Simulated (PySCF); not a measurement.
Gas-phase reaction: 3 MoO2(OH)2 + O3 ⇌ 3 MoO3 + 6 OH

Method: PySCF energies plus ideal-gas RRHO corrections (1 bar). S°(298 K) at PBE0/def2-TZVP differs from the NASA 1993 table for MoO3 (+7 J/mol/K); whether the harmonic model or the table's entry is off was not settled. † marks an energy on the PBE0/def2-TZVP geometry and frequencies. Open shells (unrestricted): OH (multiplicity 2, electronic degeneracy 4); the rest are closed-shell singlets. Spin-orbit splitting is ignored; it lowers the true energy and changes the entropy of OH. Mo: scalar-relativistic def2 core potential, no spin-orbit coupling. No R ln 2 is added for the mirror-image form of MoO2(OH)2. The harmonic model lacks anharmonicity and excited electronic states, which grow with temperature; levels with a mode under 35 cm⁻¹ are left out. Strong static correlation: O3, MoO3.

ΔH° and ΔS° at 298 K: BLYP/def2-TZVP† 1636 kJ, 726 J/K; PBE0/def2-QZVP† 1637 kJ, 726 J/K; PBE0/def2-SVP† 1704 kJ, 726 J/K.

**Question.** With the heat capacities included, give log10 K (1 bar) at 600, 1000, 1200, 1400, 1600 K from BLYP/def2-TZVP†, PBE0/def2-QZVP†, PBE0/def2-SVP†.

**Answer.** 
| T (K) | BLYP/def2-TZVP† | PBE0/def2-QZVP† | PBE0/def2-SVP† |
|---|---|---|---|
| 600 | -104.6 | -104.7 | -110.5 |
| 1000 | -48.0 | -48.0 | -51.5 |
| 1200 | -34.0 | -34.0 | -36.9 |
| 1400 | -24.0 | -24.1 | -26.5 |
| 1600 | -16.6 | -16.6 | -18.8 |
